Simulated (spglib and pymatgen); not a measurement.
Space group Cmcm (No. 63); a = 6.2794 Å, b = 10.1941 Å, c = 6.0511 Å, α = β = γ = 90.00°

| atom | site | symmetry | x | y | z |
|---|---|---|---|---|---|
| La | 4c | m2m | 0.0000 | 0.2658 | 0.2500 |
| Zn | 8e | 2.. | 0.2188 | 0.0000 | 0.0000 |
| Zn | 4c | m2m | 0.0000 | 0.1469 | 0.7500 |
| Zn | 4c | m2m | 0.0000 | 0.6103 | 0.2500 |

### Question
What layers does a cut along (110) meet, and what is the surface unit cell?

### Answer
Surface mesh 5.986 Å × 6.051 Å, angle 90.0°, area 36.22 Å². The stacking repeats (up to a lateral shift) every 5.346 Å. Layers (atoms within 0.1 Å grouped), per mesh:

```tsv
layer	height (Å)	atoms	gap to next (Å)
1	0.00	Zn	0.38
2	0.38	Zn2	0.25
3	0.64	La	0.66
4	1.30	Zn	1.18
5	2.48	Zn	0.66
6	3.14	La	0.25
7	3.39	Zn2	0.38
8	3.78	Zn	1.57
```

The structure is the DFT-relaxed one (GGA, GGA+U or r2SCAN) of Materials Project entry mp-861620. Analysis: spglib and pymatgen, 0.01 Å.
